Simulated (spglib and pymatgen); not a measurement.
```yaml
crystal:
  lattice:
    - [0.00000, 4.95681, 4.95681]
    - [4.95681, 0.00000, 4.95681]
    - [4.95681, 4.95681, 0.00000]
  atoms:
    - { symbol: Fe, position: [0.50000, 0.50000, 0.50000] }
    - { symbol: Fe, position: [0.75000, 0.75000, 0.75000] }
    - { symbol: Rh, position: [0.62500, 0.12500, 0.12500] }
    - { symbol: Rh, position: [0.12500, 0.12500, 0.62500] }
    - { symbol: Rh, position: [0.12500, 0.62500, 0.12500] }
    - { symbol: Rh, position: [0.12500, 0.12500, 0.12500] }
    - { symbol: S, position: [0.36601, 0.36601, 0.36601] }
    - { symbol: S, position: [0.34803, 0.88399, 0.88399] }
    - { symbol: S, position: [0.36601, 0.36601, 0.90197] }
    - { symbol: S, position: [0.88399, 0.34803, 0.88399] }
    - { symbol: S, position: [0.90197, 0.36601, 0.36601] }
    - { symbol: S, position: [0.88399, 0.88399, 0.88399] }
    - { symbol: S, position: [0.36601, 0.90197, 0.36601] }
    - { symbol: S, position: [0.88399, 0.88399, 0.34803] }
```

Problem. Compute the reciprocal basis b1, b2, b3 (a_i·b_j = 2π δ_ij).

Solution. rows in 1/Å:
```
-0.6338   0.6338   0.6338
 0.6338  -0.6338   0.6338
 0.6338   0.6338  -0.6338
```

Zone volume 1.018 Å⁻³.

Problem. Reduce the Γ-centred 6×6×6 Monkhorst–Pack mesh by symmetry and time reversal: how many points are left?

Solution. 16 of 216.

Coordinates from mp-10754 of the Materials Project (computed, not measured). Analysis: spglib and pymatgen, 0.01 Å.
